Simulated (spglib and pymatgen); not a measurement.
Space group Pbam (No. 55); a = 8.1852 Å, b = 18.4774 Å, c = 3.7241 Å, α = β = γ = 90.00°

| atom | site | symmetry | x | y | z |
|---|---|---|---|---|---|
| Sm | 4g | ..m | 0.1163 | 0.4158 | 0.0000 |
| Sm | 4g | ..m | 0.2422 | 0.2211 | 0.0000 |
| Sm | 2a | ..2/m | 0.0000 | 0.0000 | 0.0000 |
| In | 4h | ..m | 0.4273 | 0.3508 | 0.5000 |
| In | 4h | ..m | 0.2894 | 0.0696 | 0.5000 |
| Pt | 4h | ..m | 0.0229 | 0.3039 | 0.5000 |

Problem. Compute the powder pattern for Cu Kα radiation (λ = 1.54184 Å).

Solution. Simulated powder pattern, Cu Kα, λ = 1.54184 Å (kinematic, ideal powder, no thermal factors, no anomalous dispersion; the 30 strongest lines at most, above 1 %, up to 2θ = 90°):

```csv
2θ (°),I/Imax (%),hkl
9.57,22,(020)
18.02,18,(130)
30.84,11,(041)
31.03,12,(160)
32.51,12,(201)
32.77,66,(141)
32.88,9.7,(211)
33.19,7.7,(310)
33.96,100,(221)
34.27,35,(320)
35.71,26,(231)
35.74,38,(170)
35.95,53,(151)
36.00,11,(330)
36.52,25,(260)
37.91,8.8,(061)
41.12,8.3,(350)
46.25,7.4,(081)
48.12,7.6,(351)
48.67,8.3,(440)
48.92,28,(002)
56.74,12,(1 10 1)
57.87,9.3,(381)+(062)
61.08,13,(322)
62.04,15,(172)
62.14,12,(511)
62.56,10,(262)
65.94,10,(481)
71.48,8.2,(442)+(0 14 0)
81.73,8.1,(223)
```

Coordinates from mp-1209194 of the Materials Project (computed, not measured). By spglib and pymatgen, symprec 0.01 Å.
